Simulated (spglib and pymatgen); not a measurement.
## CsTi3P5O19 in Cm

Space group Cm (No. 8); a = 9.4478 Å, b = 14.3286 Å, c = 6.4019 Å, α = γ = 90.00°, β = 105.77°

```tsv
atom	site	symmetry	x	y	z
Cs	2a	m	0.0975	0.0000	0.5241
Ti	4b	1	0.3673	0.1234	0.1818
Ti	2a	m	0.7654	0.0000	0.8431
P	4b	1	0.0000	0.1849	0.9997
P	2a	m	0.1699	0.5000	0.3027
P	4b	1	0.4637	0.1466	0.7302
O	4b	1	0.0741	0.4109	0.2620
O	4b	1	0.3799	0.1451	0.4904
O	4b	1	0.3628	0.1126	0.8655
O	4b	1	0.4256	0.2596	0.1415
O	4b	1	0.1600	0.1622	0.1125
O	2a	m	0.2728	0.5000	0.1516
O	4b	1	0.1107	0.4046	0.7795
O	2a	m	0.2699	0.5000	0.5386
O	2a	m	0.3165	0.0000	0.1862
O	4b	1	0.0019	0.2452	0.7863
O	4b	1	0.4183	0.4044	0.9041
```

**Question.** Do the factor-group analysis of the Γ-point phonons.

**Answer.** Point group m, 28 atoms in the primitive cell, 84 modes. Γ = 45A' + 39A''. Acoustic: 2A' + A''. IR active: 43A' + 38A''. Raman active: 43A' + 38A''. Silent: none. (Labels as in phonopy's character tables, standard setting.)

The structure is the DFT-relaxed one (GGA, GGA+U or r2SCAN) of Materials Project entry mp-561121. By spglib and pymatgen, symprec 0.01 Å.
